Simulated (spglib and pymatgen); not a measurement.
Space group Cmcm (No. 63); a = 4.925 Å, b = 18.529 Å, c = 5.011 Å, α = 90.00°, β = 90.00°, γ = 90.00°

```json
[
 {"atom": "Ba", "site": "4c", "symmetry": "m2m", "x": "0.0000", "y": "0.3936", "z": "0.2500"},
 {"atom": "Sb", "site": "4c", "symmetry": "m2m", "x": "0.0000", "y": "0.0415", "z": "0.2500"},
 {"atom": "Sb", "site": "4c", "symmetry": "m2m", "x": "0.0000", "y": "0.2486", "z": "0.7500"},
 {"atom": "Pd", "site": "4c", "symmetry": "m2m", "x": "0.0000", "y": "0.1872", "z": "0.2500"}
]
```

Q: List all atoms of the conventional cell.

A: 16 atoms, in fractional coordinates:

```tsv
atom	x	y	z
Ba	0.0000	0.3936	0.2500
Ba	0.0000	0.6064	0.7500
Ba	0.5000	0.1064	0.7500
Ba	0.5000	0.8936	0.2500
Sb	0.0000	0.0415	0.2500
Sb	0.0000	0.9585	0.7500
Sb	0.5000	0.4585	0.7500
Sb	0.5000	0.5415	0.2500
Sb	0.0000	0.2486	0.7500
Sb	0.0000	0.7514	0.2500
Sb	0.5000	0.2514	0.2500
Sb	0.5000	0.7486	0.7500
Pd	0.0000	0.1872	0.2500
Pd	0.0000	0.8128	0.7500
Pd	0.5000	0.3128	0.7500
Pd	0.5000	0.6872	0.2500
```

Structure: Materials Project mp-9768, relaxed with DFT. By spglib and pymatgen, symprec 0.01 Å.
